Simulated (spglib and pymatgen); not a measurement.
Simulated powder pattern, Cu Kα1, λ = 1.54056 Å (kinematic, ideal powder, no thermal factors, no anomalous dispersion; the 14 strongest lines at most, above 1 %, up to 2θ = 90°):

| 2θ (°) | I/Imax (%) |
|---|---|
| 13.45 | 43 |
| 21.72 | 35 |
| 23.88 | 73 |
| 26.81 | 66 |
| 28.15 | 63 |
| 28.18 | 40 |
| 28.70 | 34 |
| 29.01 | 100 |
| 29.97 | 36 |
| 30.84 | 35 |
| 31.21 | 34 |
| 31.92 | 41 |
| 51.08 | 45 |
| 52.90 | 45 |

### Question
Pick the candidate that matches the pattern.
A. LiFeBr4, P2₁/c (No. 14), a = 7.4710 Å, b = 6.9056 Å, c = 13.5840 Å, α = γ = 90.00°, β = 92.83°
B. LiGaCl4, P2₁/c (No. 14), a = 7.0019 Å, b = 6.5523 Å, c = 12.8580 Å, α = γ = 90.00°, β = 92.86°
C. Li6Br3N, P2₁/c (No. 14), a = 6.1895 Å, b = 6.3138 Å, c = 10.8452 Å, α = γ = 90.00°, β = 124.44°
D. LiGaBr3, P2₁/m (No. 11), a = 6.5904 Å, b = 10.4368 Å, c = 7.9866 Å, α = γ = 90.00°, β = 93.49°

### Answer
D, LiGaBr3, P2₁/m (No. 11), a = 6.5904 Å, b = 10.4368 Å, c = 7.9866 Å, α = γ = 90.00°, β = 93.49°

Other candidates: Li6Br3N, DFT-relaxed, Materials Project mp-569085; LiGaCl4, DFT-relaxed, Materials Project mp-28341; LiFeBr4, DFT-relaxed, Materials Project mp-1211043.

The structure is the DFT-relaxed one (GGA, GGA+U or r2SCAN) of Materials Project entry mp-28327. Analysis: spglib and pymatgen, 0.01 Å.
